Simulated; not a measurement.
Unnamed-code run on CsI (Pm-3m, 2 atoms in the cell): self-consistent single point.

Method: PBE (plane waves, PAW; the unnamed code).

```
CELL_PARAMETERS angstrom
      4.57000     0.00000     0.00000
      0.00000     4.57000     0.00000
      0.00000     0.00000     4.57000
ATOMIC_POSITIONS crystal
  Cs 0.00000 0.00000 0.00000
  I  0.50000 0.50000 0.50000
```

Reference input (self-consistent single point, DFT, PBE, plane waves, default PAW files): basis.ecutwfc = 420 eV; kpoints.mp_grid.grid = 4 4 4; hamiltonian.xc = pbe; hamiltonian.pseudopotentials = {kind: paw} (the program's default PAW files); scf.occupations.method = fermi_dirac; scf.occupations.width = 0.01 eV. This run's input differs from it in these lines:

Input for the unnamed code:
```diff
@@ -11,3 +11,3 @@
 kpoints:
-  mp_grid: { grid: [4, 4, 4] }
+  mp_grid: { grid: [3, 3, 3] }
 hamiltonian:
```

Log, with long lists cut:

```
SCF iter   1: F=—  HF=-13186.720394 eV  |F-HF|=—  |Δ(HF+E_count)|=         —  Δρ=3.52e-4  dr2=9.28e-5  ethr=1.77e-3  ⟨swp⟩=8.5  Hψ=404  notcnv=0
all-band conjugate gradients solve this SCF's bands
preconditioner: auto → Resta (q_TF=auto, 2.197 Å⁻¹)
SCF iter   2: F=—  HF=-13186.720851 eV  |F-HF|=—  |Δ(HF+E_count)|=   4.57e-4  Δρ=2.11e-4  dr2=3.53e-5  ethr=3.57e-7  ⟨swp⟩=3.2  Hψ=212  notcnv=0
SCF iter   3: F=—  HF=-13186.721029 eV  |F-HF|=—  |Δ(HF+E_count)|=   1.78e-4  Δρ=8.31e-5  dr2=1.42e-5  ethr=1.36e-7  ⟨swp⟩=2.5  Hψ=139  notcnv=0
SCF iter   4: F=—  HF=-13186.721024 eV  |F-HF|=—  |Δ(HF+E_count)|=   4.55e-6  Δρ=5.02e-5  dr2=5.44e-6  ethr=5.48e-8  ⟨swp⟩=1.8  Hψ=84  notcnv=0
SCF iter   5: F=—  HF=-13186.721025 eV  |F-HF|=—  |Δ(HF+E_count)|=   6.89e-7  Δρ=4.19e-5  dr2=3.57e-6  ethr=2.09e-8  ⟨swp⟩=2.5  Hψ=123  notcnv=0
SCF iter   6: F=—  HF=-13186.721024 eV  |F-HF|=—  |Δ(HF+E_count)|=   9.27e-7  Δρ=2.25e-5  dr2=1.03e-6  ethr=1.37e-8  ⟨swp⟩=2.0  Hψ=75  notcnv=0
SCF iter   7: F=-13186.721024 eV  HF=-13186.721024 eV  |F-HF|=4.80e-8  |Δ(HF+E_count)|=   3.35e-7  Δρ=5.38e-6  dr2=5.45e-8  ethr=3.85e-10  ⟨swp⟩=3.8  Hψ=305  notcnv=0
SCF 1 converged in 7 iterations: F = -13186.721024 eV  dr2 = 5.45e-8
Free energy (F): -13186.721024 eV
Internal energy: -13186.721024 eV  (E = F + TS)
E sigma→0 (E₀):  -13186.721024 eV
Fermi energy:    5.879738 eV
--- Forces (eV/Å), atoms counted from 1 ---
  atom   1  Cs     0.00000000     0.00000000    -0.00000000
  atom   2  I      0.00000000    -0.00000000    -0.00000000
--- Stress (GPa, compression-positive) ---
        0.817165       0.000000       0.000000
        0.000000       0.817165       0.000000
       -0.000000       0.000000       0.817165
  P = ⅓ Tr σ = 0.8172 GPa (8.172 kbar)
  The stress holds the Pulay correction. Without it, at fixed plane waves, as pw.x and ABINIT print it: P = 0.8105 GPa
```

The run converged in 7 iterations. Against the reference run the free energy rises by 8.2 meV/atom, the pressure hardly changes (0.74 to 0.82 GPa) and the gap on the mesh goes from 3.881 to 3.960 eV.

The starting cell has typed, rounded lattice constants, without a prior relaxation at this level. Spin-orbit coupling is off. The unnamed code's pressure includes its estimate of the finite-basis (Pulay) stress. Another mesh or the band path of this cell gives a smaller gap, so this value is not converged in the mesh.
